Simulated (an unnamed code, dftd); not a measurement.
Reaction: C2H2O2 (SMILES O=CC=O) → C2HO2 (SMILES O=[C]C=O, doublet) + H (doublet) (the C-H bond breaks)
Each species at its own B3LYP-D3(BJ)/def2-TZVP minimum (unnamed code), one conformer.

Quantity: bond dissociation energy (electronic), in kcal/mol. Radicals and triplets start from unrestricted determinants; spin-orbit coupling is neglected. Correlated methods leave the cores frozen. Rows without X2C or -DK are non-relativistic. CBS(X,Y): correlation extrapolated as X^-3, Hartree-Fock from the larger set. A bracket is a step between two methods taken in the basis named. The functionals are non-relativistic, so their misses hold any scalar relativity. Double hybrids freeze cores in their MP2 part. 'core' is core correlation in cc-pwCVTZ, 'X2C' scalar relativity in cc-pVTZ-DK, both at CCSD(T). For partners of very few electrons the exact lower level stands in for a higher one. The restricted determinant of C2H2O2 (O=CC=O, singlet) is unstable towards broken spin symmetry in at least one set run. The UHF reference of C2HO2 (O=[C]C=O, doublet) is spin-contaminated (<S^2> up to 0.10 over the pure value in the sets run).

```csv
level,program,bond dissociation energy (kcal/mol),difference against the last row
PBE/def2-TZVPD,unnamed code,81.4,-12.5
PBE0-D3(BJ)/def2-TZVPD,unnamed code + dftd3,85.2,-8.7
r2SCANh/def2-TZVPD,unnamed code,83.8,-10.1
CAM-B3LYP-D4/def2-TZVPD,unnamed code + dftd4,89.1,-4.8
B2PLYP-D3(BJ)/def2-TZVPD,unnamed code + dftd3,89.0,-4.9
B2GP-PLYP-D4/def2-TZVPD,unnamed code + dftd4,90.2,-3.7
CCSD/cc-pVTZ,unnamed code,94.4,0.5
CCSDT(Q)/cc-pVDZ,unnamed code,91.4,-2.5
"CCSD(T)/CBS(cc-pVTZ,cc-pVQZ) + [CCSDT(Q) - CCSD(T)]/cc-pVDZ + core + X2C",unnamed code,93.9,0.0
```
